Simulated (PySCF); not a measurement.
Gas-phase reaction: 2 SiOCl2 = Si2O2 + 2 Cl2

Method: PySCF energies (xtb for GFN2) plus ideal-gas RRHO corrections (1 bar). † marks an energy on the PBE0/def2-TZVP geometry and frequencies; other levels use their own. MP2 freezes the core. 6-31G* has spherical d functions here. All species are closed-shell singlets. B3LYP is the form with VWN-RPA correlation. SiOCl2, Si2O2: computed as isolated molecules; such fragments, hydroxides, amides, oligomers or adducts are transient or little studied in the gas. MP2 isn't extrapolated to the basis-set limit.

```
level            ΔH°(298 K), kJ
---------------  --------------
B3LYP/6-31G*                471
BLYP/def2-TZVP†             [?]
GFN2-xTB                    [?]
HF/def2-TZVP†               [?]
MP2/def2-SVP†               571
PBE/def2-TZVP†              495
PBE0/def2-SVP†              518
LDA/def2-TZVP†              [?]
```

Task: Complete the blanks.

Result: 
- BLYP/def2-TZVP†, ΔH°(298 K), kJ: 470
- GFN2-xTB, ΔH°(298 K), kJ: 632
- HF/def2-TZVP†, ΔH°(298 K), kJ: 478
- LDA/def2-TZVP†, ΔH°(298 K), kJ: 504
